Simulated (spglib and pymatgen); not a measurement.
Space group P6₃/mmc (No. 194); a = b = 7.4886 Å, c = 18.2205 Å, α = β = 90.00°, γ = 120.00°

```tsv
atom	site	symmetry	x	y	z
Rb	4f	3m.	0.6667	0.3333	0.0644
Rb	2b	-6m2	0.0000	0.0000	0.2500
Os	4f	3m.	0.3333	0.6667	0.1760
Br	6h	mm2	0.0012	0.5006	0.2500
Br	12k	.m.	0.1761	0.3521	0.0955
```

**Question.** Describe the stacking of atomic layers parallel to (001) and the surface mesh of an ideal cut.

**Answer.** Surface mesh 7.489 Å × 7.489 Å, angle 120.0°, area 48.57 Å². The stacking repeats (up to a lateral shift) every 18.221 Å. Layers (atoms within 0.1 Å grouped), per mesh:

```json
[
 {"layer": "1", "height (Å)": "0.00", "atoms": "Rb", "gap to next (Å)": "0.57"},
 {"layer": "2", "height (Å)": "0.57", "atoms": "Br3", "gap to next (Å)": "1.47"},
 {"layer": "3", "height (Å)": "2.03", "atoms": "Os", "gap to next (Å)": "1.35"},
 {"layer": "4", "height (Å)": "3.38", "atoms": "Br3 Rb", "gap to next (Å)": "1.35"},
 {"layer": "5", "height (Å)": "4.73", "atoms": "Os", "gap to next (Å)": "1.47"},
 {"layer": "6", "height (Å)": "6.20", "atoms": "Br3", "gap to next (Å)": "0.57"},
 {"layer": "7", "height (Å)": "6.76", "atoms": "Rb", "gap to next (Å)": "2.35"},
 {"layer": "8", "height (Å)": "9.11", "atoms": "Rb", "gap to next (Å)": "0.57"},
 {"layer": "9", "height (Å)": "9.68", "atoms": "Br3", "gap to next (Å)": "1.47"},
 {"layer": "10", "height (Å)": "11.14", "atoms": "Os", "gap to next (Å)": "1.35"},
 {"layer": "11", "height (Å)": "12.49", "atoms": "Br3 Rb", "gap to next (Å)": "1.35"},
 {"layer": "12", "height (Å)": "13.84", "atoms": "Os", "gap to next (Å)": "1.47"},
 {"layer": "13", "height (Å)": "15.31", "atoms": "Br3", "gap to next (Å)": "0.57"},
 {"layer": "14", "height (Å)": "15.87", "atoms": "Rb", "gap to next (Å)": "2.35"}
]
```

Structure: Materials Project mp-30167, relaxed with DFT. Analysis: spglib and pymatgen, 0.01 Å.
